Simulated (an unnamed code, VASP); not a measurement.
# Cross-check of SnTe between VASP and the unnamed code

Wanted: the spread between two codes on one cell, functional and k mesh. The cell comes out of the VASP series on this material, whose earlier steps may have relaxed, scaled or displaced it; both programs get it as it stands.

Main program and level: unnamed code; plane waves, with VASP 6.6.1 beside it; zone-centre phonons at r2SCAN.

## (1) Starting point

The structure is cubic, space group Fm-3m (No. 225). Conventional cell: a = 6.378 Å, b = 6.378 Å, c = 6.378 Å, α = 90.00°, β = 90.00°, γ = 90.00°. Nearest to Sn lie 6 Te at 3.19 Å. Te has 6 Sn at 3.19 Å nearest. Farther neighbours and most contacts between anions are not listed.

## (2) the unnamed code: zone-centre phonons, r2SCAN

The unnamed code runs on its default PAW (the set named soft_2) files.

Second derivatives magnify differences that forces hide, and they need a tight electronic threshold.

input.yaml reads:

```yaml
crystal:
  lattice:
    - [0.0, 3.1889531428, 3.1889531428]
    - [3.1889531428, 0.0, 3.1889531428]
    - [3.1889531428, 3.1889531428, 0.0]
  atoms:
    - { symbol: Sn, position: [0.0, 0.0, 0.0] }
    - { symbol: Te, position: [0.5, 0.5, 0.5] }
hamiltonian:
  xc: r2scan
  pseudopotentials: { kind: paw }
kpoints:
  mp_grid: { grid: [11, 11, 11] }
scf:
  occupations: { method: methfessel_paxton, width: 0.2 }
phonons:
  method: dfpt
  qpoints: [[0, 0, 0]]
```

On the command line:

```console
$ dft run input.yaml --threads 4 --pin off --max-ram 9216MiB --backend cpu --events-out ev --progress --plain --runs-dir out
```

Numbers of over 12 decimals in the logs are rounded to 6 here.

The log of the run:

```text
Engine: dft, aarch64-unknown-linux-gnu
Pseudopotentials: kind: paw
Pseudopotential: Sn, paw, valence charge 14, recommended cutoff 500 eV (meta_gga), Sn.paw
Pseudopotential: Te, paw, valence charge 16, recommended cutoff 500 eV (meta_gga), Te.paw
Functional definition: r2SCAN
  parameter k0 = 0.174
  parameter k1 = 0.065
  parameter a1 = 4.9479
  exchange = r2scan_x(k0 = k0, k1 = k1, a1 = a1)
  correlation = r2scan_c
Crystal: 2 atoms, lattice volume = 64.860 Å³
Basis set: ecut = 500 eV, 1639 PW (Γ), exchange–correlation on 180×180×180 points (125 copies of the dense FFT grid, shifted against one another)
Bands: 19, of which v1, the nominal top of the filled ones, is band 15 counted from 1 (14 counted from 0)
Symmetry: 48 space group operations
k-points: 126 of 1331 (irreducible under 8 space group operations, time reversal used)
Non-local potential: Sn, projectors of the file, l = 0: 2, l = 1: 2, l = 2: 2, l = 3: 2
Non-local potential: Te, projectors of the file, l = 0: 2, l = 1: 2, l = 2: 2, l = 3: 2
PAW form: soft (Blöchl's): semilocal exchange-correlation on the pseudo side does not see the compensation charge
PAW frozen core: Sn, regenerated for the run's functional (the file was generated under x = pbe(κ = 0.804, μ = 0.219515), c = pbe(β = 0.066725))
PAW frozen core: Te, regenerated for the run's functional (the file was generated under x = pbe(κ = 0.804, μ = 0.219515), c = pbe(β = 0.066725))
PAW one-centre angular grid: Sn, 590 points (default); XC on 249 of its mesh's 2787 points in the sphere
PAW one-centre angular grid: Te, 590 points (default); XC on 160 Gauss nodes
Initial density: superposition of atomic densities (neutral atoms: chi_scale 0, normalization atom), corrected by the library's trained network
Initial wavefunctions: pseudopotential atomic-orbital guess
Functional: x = r2scan, c = r2scan; τ floored in thin density (d = 2e-4 eV/Å³)
SCF iter   1: F=—  HF=-13033.978638 eV  |F-HF|=—  |Δ(HF+E_count)|=         —  Δρ=3.46e-3  dr2=5.33e-3  dr2_τ=5.65e-4  ethr=1.77e-3  ⟨swp⟩=5.9  Hψ=11920  notcnv=0
preconditioner: auto → none  [insulator: Δε(μ)=0.460 eV  Ē_g=8.993 eV  σ=0.200 eV  W_gap=0.69  n_scr=14 (ndim 8)  ℏωp=14.6 eV  f_vac=0.012  D(μ)=0.15/eV (n_scr^D=0)  ε∞_Penn≈3.6]
SCF iter   2: F=—  HF=-13033.986552 eV  |F-HF|=—  |Δ(HF+E_count)|=   7.91e-3  S|Δr|=    0.00e0  Δρ=1.32e-3  dr2=8.24e-4  dr2_τ=3.02e-5  ethr=1.78e-5  ⟨swp⟩=2.0  Hψ=4663  notcnv=0
SCF iter   3: F=—  HF=-13033.986864 eV  |F-HF|=—  |Δ(HF+E_count)|=   3.12e-4  S|Δr|=    0.00e0  Δρ=4.30e-4  dr2=5.85e-5  dr2_τ=3.90e-6  ethr=2.75e-6  ⟨swp⟩=2.0  Hψ=4274  notcnv=0
SCF iter   4: F=—  HF=-13033.986874 eV  |F-HF|=—  |Δ(HF+E_count)|=   9.74e-6  S|Δr|=    0.00e0  Δρ=1.09e-4  dr2=3.01e-6  dr2_τ=9.91e-8  ethr=1.95e-7  ⟨swp⟩=2.0  Hψ=3633  notcnv=0
SCF iter   5: F=—  HF=-13033.986876 eV  |F-HF|=—  |Δ(HF+E_count)|=   2.34e-6  S|Δr|=    0.00e0  Δρ=2.74e-5  dr2=1.16e-6  dr2_τ=3.86e-9  ethr=1.00e-8  ⟨swp⟩=2.0  Hψ=4311  notcnv=0
SCF iter   6: F=—  HF=-13033.986876 eV  |F-HF|=—  |Δ(HF+E_count)|=   3.91e-7  S|Δr|=    0.00e0  Δρ=7.23e-6  dr2=4.29e-8  dr2_τ=3.53e-10  ethr=3.86e-9  ⟨swp⟩=3.0  Hψ=4475  notcnv=0
SCF iter   7: F=—  HF=-13033.986876 eV  |F-HF|=—  |Δ(HF+E_count)|=   6.23e-9  S|Δr|=    0.00e0  Δρ=1.35e-6  dr2=5.38e-10  dr2_τ=1.97e-11  ethr=1.43e-10  ⟨swp⟩=2.0  Hψ=3658  notcnv=0
SCF iter   8: F=—  HF=-13033.986876 eV  |F-HF|=—  |Δ(HF+E_count)|=  5.68e-10  S|Δr|=    0.00e0  Δρ=1.65e-7  dr2=3.21e-11  dr2_τ=2.61e-13  ethr=1.79e-12  ⟨swp⟩=2.0  Hψ=3076  notcnv=0
SCF iter   9: F=-13033.986876 eV  HF=-13033.986876 eV  |F-HF|=7.28e-12  |Δ(HF+E_count)|=  3.64e-12  S|Δr|=    0.00e0  Δρ=2.29e-8  dr2=1.61e-13  dr2_τ=5.07e-15  ethr=1.00e-12  ⟨swp⟩=6.8  Hψ=10659  notcnv=0
SCF 1 converged in 9 iterations: F = -13033.986876 eV  dr2 = 1.61e-13
  greatest PAW one-centre occupation: 0.997 electrons in one spin orbital (limit 2), on the Te atom at site 1 (counted from 0), in its partial waves of l = 2
DFPT response loops at Γ: preconditioner auto → Kerker (q_TF=auto, 2.399 Å⁻¹) (partly filled bands, converged f_vac=0.015); β = 1.00, the filter's whole step (`scf.mixing.beta` (0.50) is not read by the response loops under this deck's `scf.mixing.preconditioner`; to damp them name `kerker` or `kerker_dos`, under which they read `scf.mixing.beta`, and type it under 1.00, their step now; both keys bind the ground state too); Broyden in place of MSR1
SCF converged after 9 iterations
Stability not checked: this state was not tested for a lower state beside it, because cold or Methfessel-Paxton smearing, or corrected tetrahedra, fill the levels in a way that the test cannot read (fill_not_monotonic; see scf.lower_state_search)
Free energy (F): -13033.986876 eV
Harris-Foulkes:  -13033.986876 eV  (|F-HF|=7.28e-12)
Internal energy: -13033.989543 eV  (E = F + TS)
E sigma→0 (E₀):  -13033.987543 eV
Entropy (-TS):   0.002667 eV (1.333 meV/atom)
Fermi energy:    9.464376 eV
Step filling:    the computed levels leave a gap of 0.4668 eV = 2.3 smearing widths at the electron count; against every level under it full and every level over it empty, smearing changes F+E_penalty+E_count by +1.041 meV and its σ→0 estimate by +0.374 meV
--- Per-component energies (eV) ---
  E_band       = -388.938856
  E_kinetic    = 364.705153
  E_local      = -2208.410357  (includes V_loc(G=0)·N_el)
  E_nonlocal   = -343.694913
  E_hartree    = 1375.616302
  E_xc         = -490.595123
  E_vxc        = -216.624052  (∫ρ·V_xc dr)
  E_paw        = -8842.095383  (= ΣΔE_a)
  E_vpaw       = -749.525671  (= ΣTr[D̂ρ^β])
  E_aug_tail   = -0.000037  (compensation charges beyond the density's cutoff)
  E_vtau       = 13.378403  (kinetic-family band-sum trace: ∫τ·v_τ [+ j·A + Jᵃ·Aᵃ] dr)
  E_ewald      = -2890.535360
  E_core_change = 1.020175  (= ΣΔE_core)
  E_smearing   = 0.002667  (= −TS)
  E_closure    = 0.000000  (closes the sum)
  Σ components = -13033.986876   (vs F -13033.986876, Δ=0.00e0)
--- Band table (eV; the first three rows and the last of 126) ---
  k-point 0: bands = [... 11 lower, 4.3165, 6.8155, 6.8155, 6.8155, 12.5565, 12.5565, 12.5565, 14.2551]
  k-point 1: bands = [... 11 lower, 3.8848, 6.8297, 6.8297, 7.1435, 12.1556, 12.1556, 12.2029, 14.1994]
  k-point 2: bands = [... 11 lower, 2.9935, 6.8763, 6.8763, 7.7326, 11.3611, 11.3611, 11.4723, 14.2940]
  k-point 125: bands = [... 11 lower, 1.5090, 4.1279, 4.5110, 8.0164, 10.1768, 13.6958, 14.2684, 14.9352]
--- Phonons (Γ-DFPT): 2 representative perturbations + reference, on 126 of 1331 k-points (Σ response iterations 16) ---
  k mesh reduced under 8 symmetry operations, with k and −k counted as one. Each operation leaves every solved perturbation unchanged. A smaller set is not considered because the functional reads the kinetic-energy density
  ASR residual: 5.779e-5 → 0.000e0 eV/Å²; symmetrization residual: 4.810e-5 eV/Å²
  ASR residual per site (eV/Å²): 4.83e-6 5.78e-5
  Γ frequencies (cm⁻¹): -48.61 -48.61 -48.61 0.00 0.00 0.00
  non-analytic LO–TO correction: not included (Born effective charges unavailable; polar crystals: no LO–TO splitting at Γ)
--- Phonons (arbitrary-q DFPT): 1 explicit q-point ---
  q = [0, 0, 0] (of the zone-centre solve; hermiticity 1.80e-4, symmetrization 7.98e-12): -48.61 -48.61 -48.61 -0.00 0.00 0.00
  sum rule: each row above includes the acoustic sum rule's correction from the zone centre's row sums; it moved no ω² by more than (0.35 cm⁻¹)²
```

It took 61 s on 4 threads of Arm Neoverse V1, shared host; peak memory 2 GiB.

## (3) VASP: zone-centre phonons, r2SCAN

The same cell, functional, mesh and smearing now go to VASP, with its own data sets and cutoff.

Lines of VASP's logs that name or quote its potential files are left out.

INCAR reads:

```
SYSTEM = SnTe
PREC = Accurate
ENCUT = 400
EDIFF = 1E-08
NELM = 100
ISMEAR = 1
SIGMA = 0.2
LREAL = .FALSE.
ALGO = Normal
METAGGA = R2SCAN
LASPH = .TRUE.
NBANDS = 16
LORBIT = 11
LWAVE = .FALSE.
LCHARG = .FALSE.
KPAR = 2
IBRION = 6
NFREE = 2
POTIM = 0.015
ISIF = 2
NSW = 1
```

POSCAR reads:

```
SnTe
1.0
    0.0000000000      3.1889531428      3.1889531428
    3.1889531428      0.0000000000      3.1889531428
    3.1889531428      3.1889531428      0.0000000000
Sn Te
1 1
Direct
    0.0000000000      0.0000000000      0.0000000000
    0.5000000000      0.5000000000      0.5000000000
```

KPOINTS reads:

```
Automatic mesh
0
Gamma
11 11 11
0 0 0
```

The projector-augmented-wave data sets are Sn_d and Te (PBE family, release 64).

On the command line:

```console
$ mpirun -np 2 vasp_std
```

The log of the run:

```text
[banner, memory and clock lines left out]
running    2 mpi-ranks, on    1 nodes
 distrk:  each k-point on    1 cores,    2 groups
 distr:  one band on    1 cores,    1 groups

 POSCAR found type information on POSCAR SnTe
 POSCAR found :  2 types and       2 ions
|                                                                             |
|               ----> ADVICE to this user running VASP <----                  |
|                                                                             |
|     You enforced a specific xc type in the INCAR file but a different       |
|     [... a line on the potential file left out ...]
|     I HOPE YOU KNOW WHAT YOU ARE DOING!                                     |
|                                                                             |

 LDA part: xc-table for (None), standard interpolation
 POSCAR, INCAR and KPOINTS ok, starting setup
 FFT: planning ... GRIDC
 FFT: planning ... GRID_SOFT
 FFT: planning ... GRID
 WAVECAR not read
 entering main loop
       N       E                     dE             d eps       ncg     rms          rms(c)
DAV:   1     0.703716063937E+02    0.70372E+02   -0.86072E+03  1816   0.123E+03
DAV:   2    -0.440993342617E+02   -0.11447E+03   -0.11218E+03  1960   0.323E+02
DAV:   3    -0.535552689950E+02   -0.94559E+01   -0.94320E+01  2328   0.866E+01
DAV:   4    -0.537869248206E+02   -0.23166E+00   -0.23162E+00  2104   0.148E+01
DAV:   5    -0.537971703710E+02   -0.10246E-01   -0.10245E-01  2736   0.283E+00    0.426E+00
DAV:   6    -0.506826077738E+02    0.31146E+01   -0.69632E-01  2280   0.123E+01    0.317E+00
DAV:   7    -0.506826327834E+02   -0.25010E-04   -0.97713E-02  2152   0.216E+00    0.102E+00
DAV:   8    -0.506860722078E+02   -0.34394E-02   -0.70060E-03  2224   0.670E-01    0.488E-01
DAV:   9    -0.506866035672E+02   -0.53136E-03   -0.12311E-03  2224   0.207E-01    0.155E-01
DAV:  10    -0.506866732541E+02   -0.69687E-04   -0.12149E-04  2368   0.110E-01    0.586E-02
DAV:  11    -0.506866958528E+02   -0.22599E-04   -0.51591E-05  2344   0.676E-02    0.352E-02
DAV:  12    -0.506866953529E+02    0.49982E-06   -0.64545E-06  2312   0.385E-02    0.103E-02
DAV:  13    -0.506866957530E+02   -0.40006E-06   -0.11908E-06  2376   0.121E-02    0.258E-03
DAV:  14    -0.506866955476E+02    0.20542E-06   -0.67892E-08  2320   0.339E-03    0.695E-04
DAV:  15    -0.506866954492E+02    0.98411E-07   -0.24634E-08  1736   0.900E-04    0.158E-04
DAV:  16    -0.506866954685E+02   -0.19339E-07   -0.32869E-09  1248   0.658E-04    0.118E-04
DAV:  17    -0.506866954680E+02    0.46430E-09   -0.57530E-10  1200   0.297E-04
   1 F= -.50686695E+02 E0= -.50687584E+02  d E =0.266596E-02
[...]
2 F= -.50686770E+02 E0= -.50687659E+02  d E =0.266694E-02
[...]
3 F= -.50686770E+02 E0= -.50687659E+02  d E =0.266694E-02
[...]
4 F= -.50686751E+02 E0= -.50687640E+02  d E =0.266694E-02
 Finite differences progress:
  Degree of freedom:   2/  2
  Displacement:        1/  2
  Total:               3/  4
 bond charge predicted
       N       E                     dE             d eps       ncg     rms          rms(c)
DAV:   1    -0.506849529216E+02    0.17982E-02   -0.33682E-01  4144   0.211E+00    0.112E-01
DAV:   2    -0.506866519641E+02   -0.16990E-02   -0.89796E-03  4696   0.509E-01    0.474E-02
DAV:   3    -0.506867213228E+02   -0.69359E-04   -0.23141E-04  5712   0.105E-01    0.512E-02
DAV:   4    -0.506867459911E+02   -0.24668E-04   -0.30925E-05  5120   0.360E-02    0.318E-02
DAV:   5    -0.506867508403E+02   -0.48492E-05   -0.64874E-06  4976   0.159E-02    0.150E-02
DAV:   6    -0.506867511299E+02   -0.28961E-06   -0.84680E-07  5144   0.552E-03    0.456E-03
DAV:   7    -0.506867511501E+02   -0.20241E-07   -0.67541E-08  5216   0.168E-03    0.553E-04
DAV:   8    -0.506867511528E+02   -0.26926E-08   -0.23864E-09  3272   0.312E-04
   5 F= -.50686751E+02 E0= -.50687640E+02  d E =0.266694E-02
 Finite differences progress:
  Degree of freedom:   2/  2
  Displacement:        2/  2
  Total:               4/  4
```

[end of part 1 of 2]

[Lines on the potential files, build, host, timing and source positions are cut from VASP's logs without a mark.]

[Logs are printed without paths, hosts, clocks, repeated set-up lines and the standing remarks that a program may print on its own settings, such as how far it seeks lower states.]

[Hosts, paths, dates, database ids (printed as entryN), source tags and the programs' standing remarks are cut or masked in the printed files.]
